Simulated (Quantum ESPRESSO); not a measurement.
## How field gradients follow strain in Tl2SnF6 (P-3m1)

```xyz
9
Lattice="6.0064 0.0000 0.0000 -3.0032 5.2017 0.0000 0.0000 0.0000 4.8076" Properties=species:S:1:pos:R:3 pbc="T T T"
Tl     3.0032     1.7339     1.4666
Tl     0.0000     3.4678     3.3410
Sn     0.0000     0.0000     0.0000
F      4.5666     0.8313     3.7047
F     -1.5634     4.3705     1.1029
F      3.0032     3.5392     3.7047
F      0.0000     1.6625     1.1029
F      1.4398     0.8313     3.7047
F      1.5634     4.3705     1.1029
```
The cell was made here from a computed Materials Project entry: atoms relaxed in the unchanged cell (PBE without dispersion, pw.x of a modified build of Quantum ESPRESSO, symmetry kept). The parent is Tl2SnF6 in P-3m1; whether this form has been observed was not checked. Stability against distortions was not tested.

The last row's change in full: strained by +2 % along the unique axis and by -1 % across it, atoms relaxed (PBE, pw.x of Quantum ESPRESSO); the other rows go along the same path.

Method: field gradients by PBE PAW (JTH datasets; density from pw.x of Quantum ESPRESSO, gradients reconstructed from it by a script), 22.5 Ha, k-mesh 5×5×5 through Γ. Values are those of the named site's first atom. Cores are frozen. Against all-electron runs on small test molecules, this scheme's |Vzz| missed by −6 to +4 % (−29 % in KF) on F. Tl, Sn had no test against all-electron runs. Spin–orbit coupling is left out, a limit on Tl, Sn. Static lattice: thermal averaging is not included.

Unchanged cell: Vzz Tl (a.u.) = 0.073, Vzz Sn (a.u.) = 0.260, Vzz F (a.u.) = 1.205.

How do these values move along the path (axial strain (%): -2, +2)?


```
axial strain (%)  Vzz Tl (a.u.)  Vzz Sn (a.u.)  Vzz F (a.u.)
----------------  -------------  -------------  ------------
-2                        0.014          0.328         1.212
0                         0.073          0.260         1.205
+2                        0.135          0.195         1.196
```

As single numbers, gradients under 0.02 a.u. lie near what cutoff and mesh leave (some 0.003 a.u. in our sweeps); these rows share cutoff and mesh counts, so their differences are steadier.
